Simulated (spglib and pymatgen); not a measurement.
Film: HPbIO, Pnma (No. 62), a = 7.9452 Å, b = 4.2599 Å, c = 10.6427 Å, α = β = γ = 90.00°.

Substrate: Pt, Fm-3m (No. 225), a = b = c = 3.9432 Å, α = β = γ = 90.00°; face (110).

Question: Find a small coincidence cell for low-index faces of HPbIO on Pt (110), and its misfit.

Answer: One answer among several that fit: lattice matching after Zur and McGill, cells up to 250 Å², about 3 % in length and 1 % in angle, strain as put on the film; geometry alone, chemistry at the interface ignored.

```csv
film face,film meshes,substrate meshes,area (Å²),side 1 (Å),side 2 (Å),angle (°),strain 1 (%),strain 2 (%)
(100),none,–,–,–,–,–,–,–
(010),none,–,–,–,–,–,–,–
(001),2,6,66.0,7.89,8.36,90.0,-0.7,-1.8
(110),none,–,–,–,–,–,–,–
```

Pt: Coordinates from mp-126 of the Materials Project (computed, not measured).

Structure: Materials Project mp-697084, relaxed with DFT. Analysis: spglib and pymatgen, 0.01 Å.
